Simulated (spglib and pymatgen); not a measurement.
Space group P4/mbm (No. 127); a = 9.491 Å, b = 9.491 Å, c = 2.947 Å, α = 90.00°, β = 90.00°, γ = 90.00°

```
atom  site  symmetry       x       y       z
----  ----  --------  ------  ------  ------
Mg      4g      m.2m  0.1768  0.3232  0.0000
Zn      2a     4/m..  0.0000  0.0000  0.0000
B       4g      m.2m  0.3731  0.1269  0.0000
Ir      8j       m..  0.2156  0.0705  0.5000
Ir      2c      m.mm  0.0000  0.5000  0.5000
```

**Question.** Generate every atomic position in the conventional cell.

**Answer.** 20 atoms, in fractional coordinates:

```json
[
 {"atom": "Mg", "x": "0.1768", "y": "0.3232", "z": "0.0000"},
 {"atom": "Mg", "x": "0.3232", "y": "0.8232", "z": "0.0000"},
 {"atom": "Mg", "x": "0.6768", "y": "0.1768", "z": "0.0000"},
 {"atom": "Mg", "x": "0.8232", "y": "0.6768", "z": "0.0000"},
 {"atom": "Zn", "x": "0.0000", "y": "0.0000", "z": "0.0000"},
 {"atom": "Zn", "x": "0.5000", "y": "0.5000", "z": "0.0000"},
 {"atom": "B", "x": "0.1269", "y": "0.6269", "z": "0.0000"},
 {"atom": "B", "x": "0.3731", "y": "0.1269", "z": "0.0000"},
 {"atom": "B", "x": "0.6269", "y": "0.8731", "z": "0.0000"},
 {"atom": "B", "x": "0.8731", "y": "0.3731", "z": "0.0000"},
 {"atom": "Ir", "x": "0.0705", "y": "0.7844", "z": "0.5000"},
 {"atom": "Ir", "x": "0.2156", "y": "0.0705", "z": "0.5000"},
 {"atom": "Ir", "x": "0.2844", "y": "0.5705", "z": "0.5000"},
 {"atom": "Ir", "x": "0.4295", "y": "0.2844", "z": "0.5000"},
 {"atom": "Ir", "x": "0.5705", "y": "0.7156", "z": "0.5000"},
 {"atom": "Ir", "x": "0.7156", "y": "0.4295", "z": "0.5000"},
 {"atom": "Ir", "x": "0.7844", "y": "0.9295", "z": "0.5000"},
 {"atom": "Ir", "x": "0.9295", "y": "0.2156", "z": "0.5000"},
 {"atom": "Ir", "x": "0.0000", "y": "0.5000", "z": "0.5000"},
 {"atom": "Ir", "x": "0.5000", "y": "0.0000", "z": "0.5000"}
]
```

The structure is the DFT-relaxed one (GGA, GGA+U or r2SCAN) of Materials Project entry mp-865031. (spglib and pymatgen; tolerance 0.01 Å.)
